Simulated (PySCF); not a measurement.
Gas-phase reaction: Sn(CH3)4 = SnH2 + 2 C2H5

Computed with PySCF and rigid-rotor harmonic-oscillator thermochemistry at 1 bar. S°(298 K) at PBE0/def2-TZVP differs from the NASA 1993 table for C2H5 (+9 J/mol/K); whether the harmonic model or the table's entry is off was not settled. † marks an energy on the PBE0/def2-TZVP geometry and frequencies. MP2 freezes the core. Open shells (unrestricted): C2H5 (multiplicity 2); the rest are closed-shell singlets. Sn: scalar-relativistic def2 core potential, no spin-orbit coupling. SnH2: computed as isolated molecules; such fragments, hydroxides, amides, oligomers or adducts are transient or little studied in the gas. MP2 isn't extrapolated to the basis-set limit; its ΔH°(298 K) is 485.1 kJ in def2-SVP and 542.3 kJ in def2-TZVPP. The harmonic model lacks anharmonicity and excited electronic states, which grow with temperature; levels with a mode under 35 cm⁻¹ are left out. Internal rotation in Sn(CH3)4, C2H5 is treated as a harmonic vibration of one conformer, which makes the entropy rough.

ΔH° and ΔS° at 298 K: BLYP/def2-TZVP† 402 kJ, 331 J/K; M06-2X/def2-TZVP† 502 kJ, 331 J/K; MP2/def2-SVP† 485 kJ, 331 J/K; r2SCAN/def2-TZVP† 453 kJ, 331 J/K; LDA/def2-TZVP† 551 kJ, 331 J/K; ωB97X-V/def2-TZVP† 494 kJ, 331 J/K.

### Question
With the heat capacities included, give log10 K (1 bar) at 600, 800, 1400, 2000, 2500 K from BLYP/def2-TZVP†, M06-2X/def2-TZVP†, MP2/def2-SVP†, r2SCAN/def2-TZVP†, LDA/def2-TZVP†, ωB97X-V/def2-TZVP†.

### Answer
```csv
T (K),BLYP/def2-TZVP†,M06-2X/def2-TZVP†,MP2/def2-SVP†,r2SCAN/def2-TZVP†,LDA/def2-TZVP†,ωB97X-V/def2-TZVP†
600,-17.9,-26.6,-25.1,-22.3,-30.9,-25.9
800,-9.3,-15.8,-14.7,-12.6,-19.0,-15.3
1400,1.5,-2.2,-1.6,-0.4,-4.1,-1.9
2000,5.6,3.0,3.5,4.3,1.7,3.2
2500,7.5,5.4,5.7,6.4,4.4,5.6
```
